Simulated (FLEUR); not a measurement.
Worked example: self-consistent single point of ZrO2 (P4_2/nmc, 6 atoms in the cell) in FLEUR.

Method: PBE, all-electron FLAPW (FLEUR), scalar-relativistic valence.

The change in words: lattice scaled by 0.98. Reference geometry:
```
CELL_PARAMETERS angstrom
      3.56345     0.00000     0.00000
      0.00000     3.56345     0.00000
      0.00000     0.00000     5.17186
ATOMIC_POSITIONS crystal
  Zr 0.00000 0.00000 0.00000
  Zr 0.50000 0.50000 0.50000
  O  0.00000 0.50000 0.30177
  O  0.00000 0.50000 0.80177
  O  0.50000 0.00000 0.19823
  O  0.50000 0.00000 0.69823
```

Reference input (self-consistent single point, DFT, PBE, all-electron FLAPW (FLEUR), scalar-relativistic valence): Kmax = 4.7 1/bohr; GmaxXC = 18.8 1/bohr; xcFunctional = pbe; jspins = 1; l_soc = F; mode = hist; fermiSmearingEnergy = 0.0001 Htr; mesh (inpgen div1-3) = 9 9 7; inpgen gamma flag = false; Gmax = 18.8 1/bohr; numbands = 0; maxIterBroyd = 40. This run's input differs from it in these lines:

```diff
@@ -3,5 +3,5 @@
 &input film=f /
-6.7339407793 0.0000000000 0.0000000000
-0.0000000000 6.7339407793 0.0000000000
-0.0000000000 0.0000000000 9.7734046241
+6.5992618882 0.0000000000 0.0000000000
+0.0000000000 6.5992618882 0.0000000000
+0.0000000000 0.0000000000 9.5779370229
 1.0
@@ -47,5 +47,5 @@
          <bravaisMatrix>
-            <row-1>    6.7339407793000001     0.0000000000000000     0.0000000000000000</row-1>
-            <row-2>    0.0000000000000000     6.7339407793000001     0.0000000000000000</row-2>
-            <row-3>    0.0000000000000000     0.0000000000000000     9.7734046240999994</row-3>
+            <row-1>    6.5992618882000000     0.0000000000000000     0.0000000000000000</row-1>
+            <row-2>    0.0000000000000000     6.5992618882000000     0.0000000000000000</row-2>
+            <row-3>    0.0000000000000000     0.0000000000000000     9.5779370229000005</row-3>
          </bravaisMatrix>
```

Output, abridged:

```
 Iteration:     1   Distance:      30.98440261 me/bohr^3
 Iteration:     2   Distance:      26.58405138 me/bohr^3
 Iteration:     3   Distance:       9.74970750 me/bohr^3
 Iteration:     4   Distance:      11.03146064 me/bohr^3
 Iteration:     5   Distance:       1.47899113 me/bohr^3
   [... 6 lines left out ...]
 Iteration:    12   Distance:       0.00062482 me/bohr^3
 Iteration:    13   Distance:       0.00055797 me/bohr^3
 Iteration:    14   Distance:       0.00011151 me/bohr^3
 Iteration:    15   Distance:       0.00000897 me/bohr^3
 Reset of history
 Run finished successfully
 Stop message:
   Structural relaxation: new displacements generated

[file out, last iteration]
             iter=     16
[...]
          total density-effective poten   -1.2133172378E+04
          total charge density-energy d   -2.6326109709E+02
 Updated energy parameters for spin:           1
[...]
 fermi energy and band-weighting factors:

[...]
FERMIE:
          first approx. to ef    (T=0)  :   0.403450 htr   (energy of the highest occ. eigenvalue)
          number of occ. states  (T=0)  :       1440
          first approx. to seigv (T=0)  :  -5.573317 htr
          sum of weights of occ. states :  24.000000
          sum of semicore charge        :   0.000000 e
FERHIS:  Fermi-Energy by histogram:
          bandgap                     :   0.160548 htr
   [... lines left out ...]
          charge neutrality (T=0)     :   0.000000    (zero if the highest occ. eigenvalue is "entirely" occupied)
 Direct bandgap for spin            1 :   0.16652540946759892       Htr
 ---->    free energy=                     -7499.8439633512 htr
   [... lines left out ...]
      extrapolation for T->0
 ---->    total electron energy=           -7499.8439633512 htr
 ***** TOTAL FORCES ON ATOMS *****
 TOTAL FORCE FOR ATOM TYPE=  1  X= -1.650   Y= -1.650   Z= -2.394
                       FX_TOT= 0.000000 FY_TOT= 0.000000 FZ_TOT= 0.000000
 TOTAL FORCE FOR ATOM TYPE=  2  X= -1.650   Y=  1.650   Z=  0.496
                       FX_TOT= 0.000000 FY_TOT= 0.000000 FZ_TOT=-0.009782
```

The run converged in 15 iterations. FLEUR gives forces in its relaxation mode, with a further iteration, so its stop message speaks of a relaxation. Against the reference run the free energy goes up by 80.5 meV/atom, the largest force goes from 0.142 to 0.503 eV/Å and the gap on the mesh goes from 4.196 to 4.369 eV.

The starting cell comes from a database of computed structures (which also holds hypothetical and non-ambient phases and stackings), without a prior relaxation at this level. Its lattice was rescaled by a random factor within 2.5 % of one. For this run, on top of that: lattice scaled by 0.98. Values depend on the basis (sphere radii, cutoffs, local orbitals), which need not be converged.

Cost on one core of a shared machine: roughly 7 min.
